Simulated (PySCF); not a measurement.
Gas-phase reaction: GeH₂F₂ + GeH₄ ⇌ 2 F + Ge₂H₆

Computed with PySCF and rigid-rotor harmonic-oscillator thermochemistry at 1 bar. † marks an energy on the PBE0/def2-TZVP geometry and frequencies; other levels use their own. MP2 freezes the core. 6-31G* has spherical d functions here. Open shells (unrestricted): F (multiplicity 2, electronic degeneracy 6); the rest are closed-shell singlets. Spin-orbit splitting is ignored; it lowers the true energy and changes the entropy of F. Ge: all electrons, no relativistic terms. GeH₂F₂: computed as isolated molecules; such fragments, hydroxides, amides, oligomers or adducts are transient or little studied in the gas. MP2 isn't extrapolated to the basis-set limit; its ΔH°(298 K) is 784.9 kJ in def2-SVP and 824.0 kJ in def2-TZVPP. The harmonic model lacks anharmonicity and excited electronic states, which grow with temperature; levels with a mode under 35 cm⁻¹ are left out. Internal rotation in Ge₂H₆ is treated as a harmonic vibration of one conformer, which makes the entropy rough.

```csv
level,"ΔE electronic, kJ","ΔH°(298 K), kJ","ΔS°(298 K), J/K","ΔG°(1200 K), kJ"
HF/6-31G*,525,519,126,354
HF/def2-TZVP†,557,552,126,388
MP2/def2-SVP†,790,785,126,621
PBE/def2-TZVP†,807,802,126,638
r2SCAN/def2-TZVP†,784,779,126,615
LDA/def2-TZVP†,928,923,126,759
ωB97X-V/def2-TZVP†,787,782,126,618
```
ΔH° is lowest at HF/6-31G* and highest at LDA/def2-TZVP†. No reference value is set beside these.
